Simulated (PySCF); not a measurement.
Gas-phase reaction: GaCl3 + 2 GaH3 = 3 GaCl + 3 H2

Energies from PySCF, thermal terms from the rigid-rotor harmonic-oscillator model, ideal gas at 1 bar. † marks an energy on the PBE0/def2-TZVP geometry and frequencies; other levels use their own. MP2 and CCSD(T) freeze the core. 6-31G* has spherical d functions here. All species are closed-shell singlets. B3LYP is the form with VWN-RPA correlation. Ga: all electrons, no relativistic terms. GaH3: computed as isolated molecules; such fragments, hydroxides, amides, oligomers or adducts are transient or little studied in the gas. MP2 isn't extrapolated to the basis-set limit; its ΔH°(298 K) is 51.8 kJ in def2-SVP and 18.8 kJ in def2-TZVPP. CCSD(T) isn't extrapolated to the basis-set limit; its ΔH°(298 K) is 16.2 kJ in def2-SVP and 2.0 kJ in def2-TZVPP. The harmonic model lacks anharmonicity and excited electronic states, which grow with temperature; levels with a mode under 35 cm⁻¹ are left out.

```json
[
 {"level": "B3LYP/def2-TZVP†", "ΔE electronic, kJ": "-95", "ΔH°(298 K), kJ": "-102", "ΔS°(298 K), J/K": "349", "ΔG°(1800 K), kJ": "-738"},
 {"level": "BLYP/def2-TZVP†", "ΔE electronic, kJ": "-150", "ΔH°(298 K), kJ": "-156", "ΔS°(298 K), J/K": "349", "ΔG°(1800 K), kJ": "-792"},
 {"level": "CCSD(T)/def2-TZVPP†", "ΔE electronic, kJ": "8", "ΔH°(298 K), kJ": "2", "ΔS°(298 K), J/K": "349", "ΔG°(1800 K), kJ": "-634"},
 {"level": "HF/6-31G*", "ΔE electronic, kJ": "-3", "ΔH°(298 K), kJ": "-8", "ΔS°(298 K), J/K": "352", "ΔG°(1800 K), kJ": "-653"},
 {"level": "MP2/def2-SVP†", "ΔE electronic, kJ": "58", "ΔH°(298 K), kJ": "52", "ΔS°(298 K), J/K": "349", "ΔG°(1800 K), kJ": "-584"},
 {"level": "PBE/def2-TZVP†", "ΔE electronic, kJ": "-65", "ΔH°(298 K), kJ": "-71", "ΔS°(298 K), J/K": "349", "ΔG°(1800 K), kJ": "-708"},
 {"level": "PBE0/def2-QZVP†", "ΔE electronic, kJ": "-13", "ΔH°(298 K), kJ": "-19", "ΔS°(298 K), J/K": "349", "ΔG°(1800 K), kJ": "-655"},
 {"level": "PBE0/def2-SVP†", "ΔE electronic, kJ": "13", "ΔH°(298 K), kJ": "7", "ΔS°(298 K), J/K": "349", "ΔG°(1800 K), kJ": "-630"},
 {"level": "PBE0/def2-TZVP", "ΔE electronic, kJ": "-15", "ΔH°(298 K), kJ": "-21", "ΔS°(298 K), J/K": "349", "ΔG°(1800 K), kJ": "-657"}
]
```
ΔH° is lowest at BLYP/def2-TZVP† and highest at MP2/def2-SVP†. No reference value is set beside these.
